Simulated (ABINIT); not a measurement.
Input and output of a self-consistent single point for BPt2 (P1, 6 atoms in the cell) (ABINIT)

Computed with LDA (PW92), norm-conserving pseudopotentials (PseudoDojo nc-sr-04 LDA standard) (plane waves; ABINIT).

Input:

```
# BPt2, PseudoDojo nc-sr-04 LDA standard
pp_dirpath "./"
pseudos "B.upf, Pt.upf"
acell 3*1.0 Angstrom
rprim
         2.9283100000    0.0000000000    0.0000000000
        -1.4641550000    2.5359910000    0.0000000000
         0.0000000000    0.0000000000   10.3572200000
natom 6
ntypat 2
znucl 5 78
typat 1 1 2 2 2 2
xcart
         1.4637626065    0.8438256453    7.7794529431
         0.0002899027    1.6786890985    2.5805324347
         1.4807643743    0.8554354121    3.9994405030
        -0.0228642445    1.7044344791    6.3601927293
        -0.0147206144    1.6809258425    9.1541046104
         1.4852315112    0.8446650584    1.1979367796
      Angstrom
ecut 84 Ry
ixc 7
occopt 3
tsmear 0.136 eV
nband 49
kptopt 1
ngkpt 8 8 2
nshiftk 1
shiftk 0 0 0
nstep 80
tolvrs 1.0e-10
prtwf 0
prtden 0
```

Output (repeated stretches shortened):

```
 Symmetries : space group P1 (#  1); Bravais aP (primitive triclinic)

 -outvars: echo values of preprocessed input variables --------
            acell      1.8897261329E+00  1.8897261329E+00  1.8897261329E+00 Bohr
             ecut      4.20000000E+01 Hartree
              ixc           7
         kptrlatt        8    0    0      0    8    0      0    0    2
          kptrlen      3.91446186E+01
            natom           6
            nband          49
            ngfft          36      36     120
             nkpt          68
            nstep          80
             nsym           1
           ntypat           2
           occopt           3
            rprim      2.9283100000E+00  0.0000000000E+00  0.0000000000E+00
                      -1.4641550000E+00  2.5359910000E+00  0.0000000000E+00
                       0.0000000000E+00  0.0000000000E+00  1.0357220000E+01
          spgroup           1
           tolvrs      1.00000000E-10
           tsmear      4.99790825E-03 Hartree
            typat      1  1  2  2  2  2
             xred      6.6623600001E-01  3.3273999998E-01  7.5111400000E-01
                       3.3107200001E-01  6.6194600001E-01  2.4915300000E-01
                       6.7433099999E-01  3.3731799999E-01  3.8615000000E-01
                       3.2824099999E-01  6.7209799999E-01  6.1408300000E-01
                       3.2638699998E-01  6.6282799998E-01  8.8383800000E-01
                       6.7373300000E-01  3.3307100002E-01  1.1566200000E-01
            znucl        5.00000   78.00000

== DATASET  1 ==================================================================

 Exchange-correlation functional for the present dataset will be:
  LDA: Perdew-Wang 92 LSD fit to Ceperley-Alder data - ixc=7
 Citation for XC functional:
  J.P.Perdew and Y.Wang, PRB 45, 13244 (1992)

 Real(R)+Recip(G) space primitive vectors, cartesian coordinates (Bohr,Bohr^-1):
 R(1)=  5.5337039  0.0000000  0.0000000  G(1)=  0.1807108  0.1043334  0.0000000
 R(2)= -2.7668520  4.7923285  0.0000000  G(2)=  0.0000000  0.2086668  0.0000000
 R(3)=  0.0000000  0.0000000 19.5723093  G(3)=  0.0000000  0.0000000  0.0510926
 Unit cell volume ucvol=  5.1904447E+02 bohr^3
 Angles (23,13,12)=  9.00000000E+01  9.00000000E+01  1.19999999E+02 degrees

 getcut: wavevector=  0.0000  0.0000  0.0000  ngfft=  36  36 120
         ecut(hartree)=     42.000   => boxcut(ratio)=   2.10160

12 -1012 1 -1 1498                            pspcod,pspxc,lmax,lloc,mmax
     nproj     2     2     0     0

12 -1012 3 -1 1340                            pspcod,pspxc,lmax,lloc,mmax
     nproj     2     2     2     2

   8.77650742E+03                                ecore*ucvol(ha*bohr**3)

_setup2: Arith. and geom. avg. npw (full set) are    6749.258    6749.218

--- !BeginCycle
solver: {iscf: 7, nstep: 80, nline: 4, wfoptalg: 0, }
tolerances: {tolvrs: 1.00E-10, }
...

     iter   Etot(hartree)      deltaE(h)  residm     vres2
 ETOT  1  -527.70613766269    -5.277E+02 2.499E-01 6.852E+03
 ETOT  2  -527.76419984338    -5.806E-02 7.089E-02 1.003E+04
 ETOT  3  -528.70158773623    -9.374E-01 9.860E-03 8.108E+01
 ETOT  4  -528.70331119883    -1.723E-03 5.026E-03 1.099E+02
 ETOT  5  -528.70529705822    -1.986E-03 3.686E-03 8.538E+00
 ETOT  6  -528.70555931513    -2.623E-04 3.473E-03 3.542E+00
   [... 5 lines left out ...]
 ETOT 12  -528.70585024438    -5.766E-10 4.531E-04 2.007E-07
 ETOT 13  -528.70585024439    -8.299E-12 1.898E-04 5.042E-07
 ETOT 14  -528.70585024439    -2.160E-12 3.331E-04 7.722E-09
 ETOT 15  -528.70585024439    -1.478E-12 1.575E-04 6.117E-10
 ETOT 16  -528.70585024439     2.728E-12 2.311E-04 6.272E-11

 At SCF step   16       vres2   =  6.27E-11 < tolvrs=  1.00E-10 =>converged.

 Cartesian components of stress tensor (hartree/bohr^3)
  sigma(1 1)=  3.41768822E-04  sigma(3 2)= -3.93669197E-06
  sigma(2 2)=  3.51599934E-04  sigma(3 1)= -1.67710699E-06
  sigma(3 3)=  3.93325167E-04  sigma(2 1)= -1.22367594E-05

 ----iterations are completed or convergence reached----

 reduced coordinates (array xred) for    6 atoms
       0.666236000006      0.332739999984      0.751114000002
       0.331072000006      0.661946000006      0.249153000004
       0.674330999986      0.337317999985      0.386150000000
       0.328240999990      0.672097999993      0.614083000004
       0.326386999980      0.662827999981      0.883838000004
       0.673732999999      0.333071000015      0.115661999996
 cartesian forces (eV/Angstrom) at end:
    1     -0.10990507235178     0.01937763408354    -0.17070374496718
    2      0.11897594741382     0.10823580722084     0.13611383300714
    3     -0.04307788222880    -0.06671493513530    -0.56791200568968
    4      0.05422930692395    -0.04086294585302     0.52547193952918
    5      0.04612529315889     0.01804233358603    -0.19629521921214
    6     -0.06634759291608    -0.03807789390208     0.27332519733268
 frms,max,avg= 2.1305934E-01 5.6791201E-01  -3.322E-09 -2.832E-08 -1.250E-08 e/A
 length scales=  1.889726132886  1.889726132886  1.889726132886 bohr
              =  1.000000000000  1.000000000000  1.000000000000 angstroms
 Fermi (or HOMO) energy (hartree) =   0.52269   Average Vxc (hartree)=  -0.51883
 Eigenvalues (hartree) for nkpt=  68  k points:
 kpt#   1, nband= 49, wtk=  0.00781, kpt=  0.0000  0.0000  0.0000 (reduced coord)
  -3.11471   -3.11441   -3.11371   -3.11339   -1.43289   -1.42833   -1.42817   -1.42344
  -1.42255   -1.42216   -1.42180   -1.42150   -1.42136   -1.42098   -1.42043   -1.42020
   0.08012    0.10829    0.18852    0.23037    0.29983    0.32291    0.34979    0.35023
   0.36483    0.36488    0.38237    0.38247    0.38536    0.39054    0.39153    0.39245
   0.39393    0.39753    0.43381    0.43484    0.44026    0.44419    0.47638    0.47779
   0.52124    0.59634    0.73108    0.73439    0.74618    0.74766    0.78823    0.84485
   0.92827
      occupation numbers for kpt#   1
   2.00000    2.00000    2.00000    2.00000    2.00000    2.00000    2.00000    2.00000
   2.00000    2.00000    2.00000    2.00000    2.00000    2.00000    2.00000    2.00000
   2.00000    2.00000    2.00000    2.00000    2.00000    2.00000    2.00000    2.00000
   2.00000    2.00000    2.00000    2.00000    2.00000    2.00000    2.00000    2.00000
   2.00000    2.00000    2.00000    2.00000    2.00000    2.00000    1.99981    1.99975
   1.14411    0.00000    0.00000    0.00000    0.00000    0.00000    0.00000    0.00000
   0.00000
 prteigrs : prtvol=0 or 1, do not print more k-points.

--- !EnergyTerms
comment             : Components of total free energy in Hartree
kinetic             :  1.52955134334020E+02
hartree             :  8.92880537621819E+01
xc                  : -9.70627549470375E+01
Ewald energy        : -3.88004636755429E+02
psp_core            :  1.69089701637010E+01
local_psp           : -3.34356097864339E+02
non_local_psp       :  3.15720821916636E+01
internal            : -5.28699249115239E+02
'-kT*entropy'       : -6.60112915285953E-03
total_energy        : -5.28705850244392E+02
total_energy_eV     : -1.43868178400278E+04
band_energy         : -4.24153272369188E+01
...

-Cartesian components of stress tensor (GPa)         [Pressure= -1.0657E+01 GPa]
- sigma(1 1)=  1.00551842E+01  sigma(3 2)= -1.15821457E-01
- sigma(2 2)=  1.03444254E+01  sigma(3 1)= -4.93421827E-02
- sigma(3 3)=  1.15720240E+01  sigma(2 1)= -3.60017831E-01

 Calculation completed.
```

The run converged in 16 iterations.

The starting cell comes from a database of computed structures (which also holds hypothetical and non-ambient phases and stackings), without a prior relaxation at this level. Its atoms were displaced at random from the sites of space group no. 194. Spin polarisation is off. With a pressure of about -11 GPa the cell is away from its equilibrium volume at this level.

Cost on one core of a shared machine: roughly 10 min.
